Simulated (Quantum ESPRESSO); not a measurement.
Field gradients of Rb₂LiSbCl₆ from PBE PAW (JTH datasets; density from pw.x of a modified build of Quantum ESPRESSO, gradients reconstructed from it by a script). The input of pw.x:

```
&CONTROL
  calculation = 'scf'
  prefix = 'x'
  pseudo_dir = './pseudo'
  outdir = './out'
  tprnfor = .true.
/
&SYSTEM
  ibrav = 0
  nat = 10
  ntyp = 4
  ecutwfc = 50
  ecutrho = 200
  occupations = 'fixed'
  nbnd = 43
/
&ELECTRONS
  conv_thr = 1e-11
/
ATOMIC_SPECIES
Rb 85.468 Rb.GGA_PBE-JTH.UPF
Li 6.940 Li.GGA_PBE-JTH.UPF
Sb 121.760 Sb.GGA_PBE-JTH.UPF
Cl 35.450 Cl.GGA_PBE-JTH.UPF
CELL_PARAMETERS angstrom
    0.000000000000     5.232032300000     5.076625400000
    5.232032300000     0.000000000000     5.076625400000
    5.232032300000     5.232032300000     0.000000000000
ATOMIC_POSITIONS crystal
Rb     0.750000000000     0.750000000000     0.750000000000
Rb     0.250000000000     0.250000000000     0.250000000000
Li     0.500000000000     0.500000000000     0.500000000000
Sb    -0.000000000000    -0.000000000000    -0.000000000000
Cl     0.746878067500     0.253121932500     0.253121932500
Cl     0.253121932500     0.746878067500     0.746878067500
Cl     0.253121932500     0.746878067500     0.253121932500
Cl     0.746878067500     0.253121932500     0.746878067500
Cl     0.258788716600     0.258788716600     0.741211283400
Cl     0.741211283400     0.741211283400     0.258788716600
K_POINTS automatic
4 4 4 0 0 0
```
The cell was made here from a computed Materials Project entry: strained by -2 % along the cube axis and by +1 % across it, atoms relaxed (PBE without dispersion, pw.x of Quantum ESPRESSO, symmetry kept). The parent is Rb2LiSbCl6 in Fm-3m; whether this form has been observed was not checked. Stability against distortions was not tested.

Vzz is the sum of three terms, each taken along its main axis: the smooth valence density, the ions (nucleus and frozen core) with the augmentation charges of all other spheres, and the all-electron minus smooth density in the atom's own sphere. The split hangs on the datasets.  Cores are frozen. Against all-electron runs on small test molecules, this scheme's |Vzz| missed by −3 to −9 % on Cl.

```json
[
 {"site": "Cl1 (atoms 5, 6, 7, 8)", "smooth valence density": "-0.017", "ions and other spheres": "0.102", "own sphere": "(withheld)", "Vzz (a.u.)": "(withheld)"},
 {"site": "Cl2 (atoms 9, 10)", "smooth valence density": "-0.028", "ions and other spheres": "0.112", "own sphere": "(withheld)", "Vzz (a.u.)": "(withheld)"}
]
```

### Question
Fill in the missing entries.

### Answer

- Cl1 (atoms 5, 6, 7, 8), own sphere: 1.029
- Cl1 (atoms 5, 6, 7, 8), Vzz (a.u.): 1.114
- Cl2 (atoms 9, 10), own sphere: 1.042
- Cl2 (atoms 9, 10), Vzz (a.u.): 1.126
